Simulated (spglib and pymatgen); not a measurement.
# BaCu9Si4: a form to analyse

The cell below is in an arbitrary setting: basis, origin, orientation and order of atoms are not standard.

```cif
data_Ba2Cu18Si8
_chemical_formula_sum 'Ba2 Cu18 Si8'
_space_group_name_H-M_alt 'P 1'
_space_group_IT_number 1
_cell_length_a 8.25774
_cell_length_b 14.26258
_cell_length_c 8.25774
_cell_angle_alpha 150.000
_cell_angle_beta 90.483
_cell_angle_gamma 106.390
loop_
_space_group_symop_operation_xyz
  'x, y, z'
loop_
_atom_site_label
_atom_site_type_symbol
_atom_site_fract_x
_atom_site_fract_y
_atom_site_fract_z
_atom_site_occupancy
Ba1 Ba 0.01990 0.48014 0.14859 1
Ba2 Ba 0.51990 0.48014 0.64859 1
Cu1 Cu 0.83411 0.33950 0.32216 1
Cu2 Cu 0.46539 0.73510 0.71302 1
Cu3 Cu 0.97475 0.74920 0.87250 1
Cu4 Cu 0.76990 0.98014 0.89859 1
Cu5 Cu 0.71043 0.22518 0.44814 1
Cu6 Cu 0.07441 0.22518 0.08416 1
Cu7 Cu 0.57441 0.98014 0.33912 1
Cu8 Cu 0.33411 0.74920 0.23186 1
Cu9 Cu 0.20569 0.21108 0.56532 1
Cu10 Cu 0.56505 0.21108 0.92468 1
Cu11 Cu 0.70569 0.62078 0.47502 1
Cu12 Cu 0.21043 0.98014 0.70310 1
Cu13 Cu 0.06505 0.33950 0.55310 1
Cu14 Cu 0.96539 0.98014 0.45806 1
Cu15 Cu 0.26990 0.98014 0.39859 1
Cu16 Cu 0.82937 0.73510 0.34904 1
Cu17 Cu 0.32937 0.98014 0.09408 1
Cu18 Cu 0.47475 0.62078 0.24408 1
Si1 Si 0.83008 0.98014 0.18913 1
Si2 Si 0.47936 0.98014 0.83841 1
Si3 Si 0.20972 0.62942 0.75733 1
Si4 Si 0.06044 0.98014 0.95877 1
Si5 Si 0.56044 0.33086 0.80949 1
Si6 Si 0.97936 0.62942 0.98769 1
Si7 Si 0.33008 0.33086 0.03985 1
Si8 Si 0.70972 0.98014 0.60805 1
```

**Question.** Reduce this cell to its standard setting and name the space group.

**Answer.** Tetragonal, point group 4/mmm, Pearson symbol tI56; the primitive cell holds 28 atoms. Sites, in one of the equivalent choices of origin:

Space group I4/mcm (No. 140); a = 8.2229 Å, b = 8.2229 Å, c = 11.7273 Å, α = 90.00°, β = 90.00°, γ = 90.00°

```json
[
 {"atom": "Ba", "site": "4a", "symmetry": "422", "x": "0.0000", "y": "0.0000", "z": "0.2500"},
 {"atom": "Si", "site": "16l", "symmetry": "..m", "x": "0.1754", "y": "0.3246", "z": "0.1152"},
 {"atom": "Cu", "site": "16k", "symmetry": "m..", "x": "0.2048", "y": "0.0642", "z": "0.0000"},
 {"atom": "Cu", "site": "16l", "symmetry": "..m", "x": "0.3775", "y": "0.1225", "z": "0.1820"},
 {"atom": "Cu", "site": "4d", "symmetry": "m.mm", "x": "0.0000", "y": "0.5000", "z": "0.0000"}
]
```

The structure is the DFT-relaxed one (GGA, GGA+U or r2SCAN) of Materials Project entry mp-11143. Analysis: spglib and pymatgen, 0.01 Å.
